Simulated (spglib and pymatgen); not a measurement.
Space group P4/mmm (No. 123); a = 4.5422 Å, b = 4.5422 Å, c = 10.9479 Å, α = 90.00°, β = 90.00°, γ = 90.00°

| atom | site | symmetry | x | y | z |
|---|---|---|---|---|---|
| Cs | 1b | 4/mmm | 0.0000 | 0.0000 | 0.5000 |
| Cd | 4i | 2mm. | 0.0000 | 0.5000 | 0.1612 |
| As | 2h | 4mm | 0.5000 | 0.5000 | 0.2969 |
| As | 1a | 4/mmm | 0.0000 | 0.0000 | 0.0000 |

Which lines does a powder of this crystal give with Co Kα radiation (λ = 1.79026 Å)?

Simulated powder pattern, Co Kα, λ = 1.79026 Å (kinematic, ideal powder, no thermal factors, no anomalous dispersion; the 30 strongest lines at most, above 1 %, up to 2θ = 90°):

```json
[
 {"2θ (°)": "9.38", "d (Å)": "10.948", "I/Imax (%)": "62", "hkl": "(001)"},
 {"2θ (°)": "18.82", "d (Å)": "5.474", "I/Imax (%)": "10", "hkl": "(002)"},
 {"2θ (°)": "28.40", "d (Å)": "3.649", "I/Imax (%)": "37", "hkl": "(003)"},
 {"2θ (°)": "29.68", "d (Å)": "3.495", "I/Imax (%)": "100", "hkl": "(102)"},
 {"2θ (°)": "32.37", "d (Å)": "3.212", "I/Imax (%)": "3.4", "hkl": "(110)"},
 {"2θ (°)": "33.77", "d (Å)": "3.082", "I/Imax (%)": "73", "hkl": "(111)"},
 {"2θ (°)": "36.68", "d (Å)": "2.845", "I/Imax (%)": "15", "hkl": "(103)"},
 {"2θ (°)": "37.71", "d (Å)": "2.770", "I/Imax (%)": "37", "hkl": "(112)"},
 {"2θ (°)": "43.59", "d (Å)": "2.411", "I/Imax (%)": "87", "hkl": "(113)"},
 {"2θ (°)": "44.89", "d (Å)": "2.344", "I/Imax (%)": "6.3", "hkl": "(104)"},
 {"2θ (°)": "46.43", "d (Å)": "2.271", "I/Imax (%)": "88", "hkl": "(200)"},
 {"2θ (°)": "47.47", "d (Å)": "2.224", "I/Imax (%)": "5.2", "hkl": "(201)"},
 {"2θ (°)": "50.90", "d (Å)": "2.083", "I/Imax (%)": "60", "hkl": "(114)"},
 {"2θ (°)": "55.32", "d (Å)": "1.928", "I/Imax (%)": "23", "hkl": "(203)"},
 {"2θ (°)": "56.07", "d (Å)": "1.904", "I/Imax (%)": "34", "hkl": "(212)"},
 {"2θ (°)": "58.76", "d (Å)": "1.825", "I/Imax (%)": "15", "hkl": "(006)"},
 {"2θ (°)": "59.31", "d (Å)": "1.809", "I/Imax (%)": "17", "hkl": "(115)"},
 {"2θ (°)": "60.57", "d (Å)": "1.775", "I/Imax (%)": "7.1", "hkl": "(213)"},
 {"2θ (°)": "66.57", "d (Å)": "1.631", "I/Imax (%)": "4.0", "hkl": "(214)"},
 {"2θ (°)": "67.75", "d (Å)": "1.606", "I/Imax (%)": "29", "hkl": "(220)"},
 {"2θ (°)": "68.70", "d (Å)": "1.587", "I/Imax (%)": "3.5", "hkl": "(116)"},
 {"2θ (°)": "75.03", "d (Å)": "1.470", "I/Imax (%)": "9.5", "hkl": "(223)"},
 {"2θ (°)": "75.67", "d (Å)": "1.459", "I/Imax (%)": "7.2", "hkl": "(302)"},
 {"2θ (°)": "77.88", "d (Å)": "1.424", "I/Imax (%)": "13", "hkl": "(311)"},
 {"2θ (°)": "78.00", "d (Å)": "1.422", "I/Imax (%)": "27", "hkl": "(206)"},
 {"2θ (°)": "80.23", "d (Å)": "1.389", "I/Imax (%)": "8.4", "hkl": "(312)"},
 {"2θ (°)": "84.09", "d (Å)": "1.337", "I/Imax (%)": "26", "hkl": "(313)"},
 {"2θ (°)": "86.18", "d (Å)": "1.310", "I/Imax (%)": "4.8", "hkl": "(108)"},
 {"2θ (°)": "88.04", "d (Å)": "1.288", "I/Imax (%)": "7.0", "hkl": "(207)"},
 {"2θ (°)": "89.47", "d (Å)": "1.272", "I/Imax (%)": "26", "hkl": "(314)"}
]
```

The structure is the DFT-relaxed one (GGA, GGA+U or r2SCAN) of Materials Project entry mp-1079080. (spglib and pymatgen; tolerance 0.01 Å.)
